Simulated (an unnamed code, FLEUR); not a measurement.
A FLEUR input for a self-consistent single point of HfC (Fm-3m, 2 atoms in the cell) (DFT, PBEsol, all-electron FLAPW (FLEUR), scalar-relativistic valence):

Input of the input generator:

```
HfC crystal
&input film=f /
-0.0000000000 2.3060180000 2.3060180000
2.3060180000 0.0000000000 2.3060180000
2.3060180000 2.3060180000 -0.0000000000
1.8897261246
1.0 1.0 1.0

2
72 0.0000000000 0.0000000000 0.0000000000
6 0.5000000000 0.5000000000 0.5000000000

&comp jspins=1 /
&exco xctyp='PBEs' /
&kpt div1=10 div2=10 div3=10 gamma=t /
&end /
```

```xml
<?xml version="1.0" encoding="UTF-8" standalone="no"?>
<fleurInput fleurInputVersion="0.39">
   <comment>
      HfC crystal                                                                                         
   </comment>
   <calculationSetup>
      <cutoffs Kmax="4.1" Gmax="16.4" GmaxXC="16.4" numbands="0"/>
      <scfLoop itmax="100" minDistance="0.00001" maxIterBroyd="15" imix="Anderson" alpha="0.05" precondParam="0.0" spinf="2.0"/>
      <coreElectrons ctail="T" frcor="F" kcrel="0" coretail_lmax="0"/>
      <xcFunctional name="PBEs" relativisticCorrections="F"/>
      <magnetism jspins="1"/>
      <soc l_soc="F" theta="0.0" phi="0.0" spav="F"/>
      <expertModes spex="0" secvar="F"/>
      <geometryOptimization l_f="T" forcealpha="1.0" forcemix="BFGS" epsdisp="0.00001" epsforce="0.00001"/>
      <ldaU l_linMix="F" mixParam="0.05" spinf="1.0"/>
   </calculationSetup>
   <cell>
      <bzIntegration valenceElectrons="30.0" mode="hist" fermiSmearingEnergy="0.00183747">
         <kPointListSelection listName="default-1"/>
         <!-- k-points included here -->
         <xi:include xmlns:xi="http://www.w3.org/2001/XInclude" href="kpts.xml"> </xi:include>
      </bzIntegration>
      <!-- symmetry operations included here -->
      <xi:include xmlns:xi="http://www.w3.org/2001/XInclude" href="sym.xml"> </xi:include>
      <bulkLattice scale="1.0">
         <bravaisMatrix>
            <row-1>    0.0000000000000000     4.3577424583978424     4.3577424583978424</row-1>
            <row-2>    4.3577424583978424     0.0000000000000000     4.3577424583978424</row-2>
            <row-3>    4.3577424583978424     4.3577424583978424     0.0000000000000000</row-3>
         </bravaisMatrix>
      </bulkLattice>
   </cell>
   <atomSpecies>
      <species name="Hafnium (Hf)" element="Hf" atomicNumber="72">
         <mtSphere radius="2.60" gridPoints="895" logIncrement="0.015"/>
         <atomicCutoffs lmax="10" lnonsphr="8"/>
         <electronConfig flipSpins="F">
            <coreConfig>(1s1/2) (2s1/2) (2p1/2) (2p3/2) (3s1/2) (3p1/2) (3p3/2) (4s1/2) (3d3/2) (3d5/2) (4p1/2) (4p3/2) (4d3/2) (4d5/2)</coreConfig>
            <valenceConfig>(5s1/2) (5p1/2) (5p3/2) (6s1/2) (4f5/2) (4f7/2) (5d3/2) (5d5/2)</valenceConfig>
            <stateOccupation state="(5d3/2)" spinUp="0.4" spinDown="0.4"/>
            <stateOccupation state="(5d5/2)" spinUp="0.6" spinDown="0.6"/>
         </electronConfig>
         <energyParameters s="6" p="6" d="5" f="5"/>
         <lo type="SCLO" l="0" n="5" eDeriv="0"/>
         <lo type="SCLO" l="1" n="5" eDeriv="0"/>
         <lo type="SCLO" l="3" n="4" eDeriv="0"/>
      </species>
      <species name="Carbon (C)" element="C" atomicNumber="6">
         <mtSphere radius="1.46" gridPoints="507" logIncrement="0.02"/>
         <atomicCutoffs lmax="6" lnonsphr="4"/>
         <electronConfig flipSpins="F">
            <coreConfig>(1s1/2)</coreConfig>
            <valenceConfig>(2s1/2) (2p1/2) (2p3/2)</valenceConfig>
            <stateOccupation state="(2p1/2)" spinUp="0.3333333333333" spinDown="0.3333333333333"/>
            <stateOccupation state="(2p3/2)" spinUp="0.6666666666667" spinDown="0.6666666666667"/>
         </electronConfig>
         <energyParameters s="2" p="2" d="3" f="4"/>
      </species>
   </atomSpecies>
   <atomGroups>
      <atomGroup species="Hafnium (Hf)">
         <relPos label="                   1">.0000000000 .0000000000 .0000000000</relPos>
         <force calculate="T" relaxXYZ="TTT"/>
      </atomGroup>
      <atomGroup species="Carbon (C)">
         <relPos label="                   2">1.000/2.000 1.000/2.000 1.000/2.000</relPos>
         <force calculate="T" relaxXYZ="TTT"/>
      </atomGroup>
   </atomGroups>
   <output dos="F" band="F" slice="F">
      <checks vchk="F" cdinf="F"/>
      <bandDOS minEnergy="-.5*Htr" maxEnergy="0.5*Htr" sigma="0.015" storeEVData="T"/>
      <vacuumDOS vacdos="F" integ="F" star="F" nstars="0" locx1="0.0" locy1="0.0" locx2="0.0" locy2="0.0" nstm="0" tworkf="0.0"/>
      <unfoldingBand unfoldBand="F" supercellX="1" supercellY="1" supercellZ="1"/>
      <plotting iplot="0" polar="F">
         <plot TwoD="T" vec1="  1.0  0.0  0.0" vec2="  0.0  1.0  0.0" vec3="  0.0  0.0  1.0" zero="  0.0  0.0  0.0" file="plot"/>
      </plotting>
      <chargeDensitySlicing numkpt="0" minEigenval="0.0" maxEigenval="0.0" nnne="0" pallst="F"/>
      <specialOutput eonly="F"/>
      <magneticCircularDichroism mcd="F" energyLo="-10.0" energyUp="0.0"/>
   </output>
  <!-- We include the file relax.xml here to enable relaxations (see documentation) -->
  <xi:include xmlns:xi="http://www.w3.org/2001/XInclude" href="relax.xml"> <xi:fallback/> </xi:include>
</fleurInput>
```

Question: Give the unnamed-code input for the same structure, mesh, smearing and functional.

Answer: This is the input that was run; spellings and numerical settings could be chosen otherwise.

Input for the unnamed code:
```yaml
# HfC
crystal:
  lattice:
    - [0.000000, 2.306018, 2.306018]
    - [2.306018, 0.000000, 2.306018]
    - [2.306018, 2.306018, 0.000000]
  atoms:
    - { symbol: Hf, position_ang: [0.000000, 0.000000, 0.000000] }
    - { symbol: C, position_ang: [2.306018, 2.306018, 2.306018] }
basis:
  ecutwfc: 420.0
kpoints:
  mp_grid:
    grid: [10, 10, 10]
hamiltonian:
  xc: pbesol
  pseudopotentials:
    paw: { folder: ./paw }
    kind: paw
scf:
  occupations:
    method: fermi_dirac
    width: 0.05
output:
  forces: true
  eigenvalues: true
  stress: true
```

Basis, cutoffs, solver keys and any potentials are the target program's own. This input uses DFT, PBEsol, plane waves, PAW files made with PBE.

The starting cell comes from a database of computed structures (which also holds hypothetical and non-ambient phases and stackings), without a prior relaxation at this level. Its lattice was rescaled by a random factor within 2.5 % of one.
